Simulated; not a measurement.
Input:
A basis named .json is the Basis Set Exchange file of that set.

Input for the program:
```yaml
crystal:
  periodic: [false, false, false]
  atoms:
    - {symbol: C, position_ang: [-0.74683774, -0.53630046, -0.36925849]}
    - {symbol: C, position_ang: [0.72524677, -0.23913095, -0.16123619]}
    - {symbol: F, position_ang: [1.08082480, 0.95417159, -0.65747389]}
    - {symbol: F, position_ang: [1.45009288, -1.18144474, -0.80347790]}
    - {symbol: F, position_ang: [1.07505339, -0.27012860, 1.13233755]}
    - {symbol: Cl, position_ang: [-1.78840833, 0.65674822, 0.44347427]}
    - {symbol: H, position_ang: [-0.96299791, -1.52088423, 0.03624024]}
    - {symbol: H, position_ang: [-0.95825438, -0.51463125, -1.43480674]}
basis:
  gaussian:
    orbitals: aug-cc-pV_D+d_Z.json
magnetization: {spin_polarized: false}
correlation: {method: ccsd_t, electrons: outside_noble_gas}
output: {forces: true}
```

Question: What final total energy does it print?

Answer: -835.88335 Eh (CCSD(T)/aug-cc-pV(D+d)Z). The basis has 165 functions. The run takes very roughly 16 core-minutes.
